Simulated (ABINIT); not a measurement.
## Converging the plane-wave cutoff: LiH (I4mm, 2 atoms in the cell)

```xyz
2
Lattice="0.0000 2.0502 2.0502 2.0502 0.0000 2.0502 2.0502 2.0502 0.0000" Properties=species:S:1:pos:R:3 pbc="T T T"
Li     0.0000     0.0000     0.0500
H      2.0502     2.0502     2.0502
```

Computed with PBE, norm-conserving pseudopotentials (PseudoDojo nc-sr-05 PBE standard) (plane waves; ABINIT).

Base settings: pseudos = [Li.upf, H.upf]; ecut = 37 Ha; ixc = 11; occopt = 3; tsmear = 0.00183747 Ha; ngkpt = 5 5 5; nshiftk = 1; shiftk = 0 0 0; potentials = PseudoDojo nc-sr-05 PBE standard; nband = 7.

The second cell is the first with its lattice scaled by 0.98.

The mesh stays at the base's, so the ladder's end is converged at best in this setting alone.

Only quantities that move along the ladder and can be compared are tabulated.

The count of work is k-points × plane waves × bands × iterations; it is no time. 

The starting cell has typed, rounded lattice constants, without a prior relaxation at this level. Its lattice was rescaled by up to half a per cent. One atom was moved a little off its site on purpose.

```csv
ecut,free energy less the last step's (meV/atom),energy of the compressed cell less the first (meV/atom),pressure (GPa),largest difference of a force vector from the last step's (eV/Å),gap on the mesh (eV),count of work / last
13 Ha,3293.88,-8.16,-137.69,0.010,3.834,0.051
15 Ha,1942.28,12.82,-100.12,0.010,3.884,0.061
17 Ha,1119.38,7.07,-70.16,0.003,3.929,0.074
18 Ha,836.27,7.07,-57.74,0.002,3.944,0.080
20 Ha,452.84,-9.34,-37.95,0.006,3.963,0.093
22 Ha,235.20,-3.59,-24.06,0.002,3.977,0.11
26 Ha,52.45,-2.87,-8.91,0.001,3.988,0.14
30 Ha,8.96,-3.61,-3.76,0.000,3.989,0.20
33 Ha,1.95,-3.90,-2.59,0.000,3.989,0.23
37 Ha,0.40,-4.01,-2.23,0.000,3.989,0.27
41 Ha,0.28,-4.01,-2.20,0.000,3.989,0.28
44 Ha,0.24,-4.01,-2.20,0.000,3.989,0.35
50 Ha,0.19,-4.01,-2.20,0.000,3.989,0.42
56 Ha,0.14,-4.01,-2.20,0.000,3.989,0.50
65 Ha,0.06,-4.01,-2.20,0.000,3.989,0.62
74 Ha,0.05,-4.01,-2.19,0.000,3.989,0.76
89 Ha,0.00,-4.01,-2.20,0.000,3.989,1.0
```

Coarsest ecut that holds the gap on the mesh within 0.02 eV of the last step, with all finer ones: 22 Ha, at 0.11 of the last step's count of work; the step before is off by 0.025 eV.

Coarsest ecut that holds the pressure within 1 GPa of the last step, with all finer ones: 33 Ha, at 0.23 of the last step's count of work; the step before is off by 1.6 GPa.

Coarsest ecut that holds the forces within 0.005 eV/Å of the last step, with all finer ones: 22 Ha, at 0.11 of the last step's count of work; the step before is off by 0.006 eV/Å.

The energy difference between the two cells stays within 1 meV/atom of the last step's from 30 Ha on, the total only from 37 Ha on: much of the error is common to both cells and cancels.

Two neighbours can agree and both be off: 17 Ha and 18 Ha differ by 0.00 meV/atom in the energy of the compressed cell less the first, yet lie about 11 meV/atom from the last step.

At the lowest cutoff the pressure lies 135 GPa under the last step's, the usual sign of Pulay stress in an incomplete plane-wave basis.
